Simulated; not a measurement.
C3H9O (SMILES CC(C)[OH2+]), charge +1, singlet, geometry from GFN2-xTB; MP2/STO-3G.

The program was given this input:
Input for the program:
```yaml
crystal:
  periodic: [false, false, false]
  atoms:
    - {symbol: O, position_ang: [0.08715392, 1.33685572, -0.19631696]}
    - {symbol: C, position_ang: [-0.00283550, -0.06602501, 0.39656215]}
    - {symbol: H, position_ang: [0.92922117, 1.77037076, 0.05471356]}
    - {symbol: H, position_ang: [0.00850047, 0.04352489, 1.48508442]}
    - {symbol: C, position_ang: [-1.31246006, -0.63431421, -0.08968521]}
    - {symbol: C, position_ang: [1.21739225, -0.80065399, -0.09929074]}
    - {symbol: H, position_ang: [-1.33230123, -0.68098198, -1.17526157]}
    - {symbol: H, position_ang: [1.22274367, -0.84897819, -1.18496275]}
    - {symbol: H, position_ang: [-2.16080137, -0.05243261, 0.26311362]}
    - {symbol: H, position_ang: [2.13726122, -0.33503360, 0.24679442]}
    - {symbol: H, position_ang: [-1.42698001, -1.64464911, 0.29232962]}
    - {symbol: H, position_ang: [1.20152459, -1.81747536, 0.28234952]}
    - {symbol: H, position_ang: [-0.68898007, 1.87676876, 0.06085766]}
basis:
  gaussian:
    orbitals: STO-3G
total_charge: 1
correlation: {method: mp2}
magnetization: {spin_polarized: true}
```

It wrote (shortened):

```
Functional definition: HF
411 factors; integrals over basis functions are off by at most 4.8e-5 eV
mean field evaluation 1: about -5199.1980 eV, gradient 1.1e1 eV
mean field evaluation 2: about -5199.4500 eV, gradient 1.1e1 eV
mean field evaluation 4: about -5200.3895 eV, gradient 8.6e-1 eV
mean field evaluation 8: about -5200.3960 eV, gradient 2.1e-6 eV
mean field -5200.39596948 eV, -191.1110269235 hartree, gradient 2.5e-6 eV, S^2 0.000000; 0 other end points of the search recorded, 0 dependent functions left out
4 core orbitals not correlated
reference -5200.39596948 eV, -191.1110269235 hartree; 13, 13 occupied and 12, 12 virtual orbitals, 411 factors
second order -5.44069106 eV of doubles, -0.00000000 eV of singles
Total energy: -5205.83666054 eV, -191.3109686321 hartree
```
